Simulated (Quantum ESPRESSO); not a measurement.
Field gradients of RbAsF6 from a PBE PAW density (pw.x of a modified build of Quantum ESPRESSO, JTH datasets) with the all-electron reconstruction of Petrilli and co-workers. The input of pw.x:

```
&CONTROL
  calculation = 'scf'
  prefix = 'x'
  pseudo_dir = './pseudo'
  outdir = './out'
  tprnfor = .true.
/
&SYSTEM
  ibrav = 0
  nat = 8
  ntyp = 3
  ecutwfc = 45
  ecutrho = 180
  occupations = 'fixed'
  nbnd = 37
/
&ELECTRONS
  conv_thr = 1e-11
/
ATOMIC_SPECIES
Rb 85.468 Rb.GGA_PBE-JTH.UPF
As 74.922 As.GGA_PBE-JTH.UPF
F 18.998 F.GGA_PBE-JTH.UPF
CELL_PARAMETERS angstrom
    3.717460087662     2.146276582314     2.475880000000
   -3.717460087662     2.146276582314     2.475880000000
   -0.000000000000    -4.292553164627     2.475880000000
ATOMIC_POSITIONS crystal
Rb     0.500000000000     0.500000000000     0.500000000000
As    -0.000000000000    -0.000000000000     0.000000000000
F      0.077420000000     0.712010000000     0.799610000000
F      0.922580000000     0.287990000000     0.200390000000
F      0.799610000000     0.077420000000     0.712010000000
F      0.200390000000     0.922580000000     0.287990000000
F      0.712010000000     0.799610000000     0.077420000000
F      0.287990000000     0.200390000000     0.922580000000
K_POINTS automatic
5 5 5 0 0 0
```
Geometry: a computed entry of the Materials Project; it was not checked against measured cells. It is RbAsF6 in R-3; whether this form has been observed was not checked. Stability against distortions was not tested. Forces on the atoms reach 0.40 eV/Å at this level.

Vzz is the sum of three terms, each taken along its main axis: the smooth valence density, the ions (nucleus and frozen core) with the augmentation charges of all other spheres, and the all-electron minus smooth density in the atom's own sphere. The split hangs on the datasets.  Cores are frozen. Against all-electron runs on small test molecules, this scheme's |Vzz| missed by −8 % on As, −6 to +4 % (−29 % in KF) on F. Rb had no test against all-electron runs.

```csv
site,smooth valence density,ions and other spheres,own sphere,Vzz (a.u.)
Rb (atom 1),-0.045,0.049,?,?
As (atom 2),-0.034,0.033,?,?
"F (atoms 3, 4, 5, 6, 7, 8)",-0.044,0.405,?,?
```

**Question.** Complete the blanks.

**Answer.** 
- Rb (atom 1), own sphere: 0.101
- Rb (atom 1), Vzz (a.u.): 0.105
- As (atom 2), own sphere: -0.037
- As (atom 2), Vzz (a.u.): -0.038
- F (atoms 3, 4, 5, 6, 7, 8), own sphere: 1.681
- F (atoms 3, 4, 5, 6, 7, 8), Vzz (a.u.): 2.042
